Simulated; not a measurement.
Input file for the program: U-B2PLYP/def2-TZVPP on SiGe, 2S+1 = 3, a spin state set in the input, which need not be the lowest, a point of a bond scan (R = 2.328 Å).

Input for the program:
```yaml
crystal:
  periodic: [false, false, false]
  atoms:
    - {symbol: Si, position_ang: [0.00000000, 0.00000000, 0.00000000]}
    - {symbol: Ge, position_ang: [0.00000000, 0.00000000, 2.32822800]}
basis:
  gaussian:
    orbitals: def2-TZVPP
    pivot_positions_ang: [[0.00000000, 0.00000000, 0.00000000], [0.00000000, 0.00000000, 2.32822800]]
hamiltonian:
  xc: {name: B2PLYP}
magnetization: {spin_polarized: true, initial_magnetization: 2}
correlation: {electrons: valence}
output: {orbitals: {seedname: ./end}}
```

Program output:

```
WARN dft: RAYON_NUM_THREADS=2 ignored (pool sized by the plan → 2); use --threads N
Functional definition: B2PLYP
integrals: 0.05 GiB planned
610 factors; integrals over basis functions are off by at most 3.2e-4 eV
mean field: 0.41 GiB planned
mean field evaluation 1: about -64376.8604 eV, gradient 6.1e0 eV
mean field evaluation 2: about -64376.9241 eV, gradient 6.0e0 eV
mean field evaluation 4: about -64377.1424 eV, gradient 1.3e0 eV
mean field evaluation 8: about -64377.1539 eV, gradient 3.6e-2 eV
mean field evaluation 16: about -64377.1539 eV, gradient 8.5e-5 eV
mean field evaluation 32: about -64377.0657 eV, gradient 6.4e-1 eV
mean field -64377.15393605 eV, -2365.8167707475 hartree, gradient 1.9e-6 eV, S^2 2.006466; 6 other end points of the search recorded, 0 dependent functions left out
14 core orbitals not correlated
reference -64377.15405310 eV, -2365.8167750491 hartree; 10, 8 occupied and 66, 68 virtual orbitals, 610 factors
second order -9.84986438 eV of doubles, -0.00000000 eV of singles
Total energy: -64379.81351648 eV, -2365.9145085257 hartree
```

Self-consistency was reached.

Cost: very roughly 10 core-seconds.
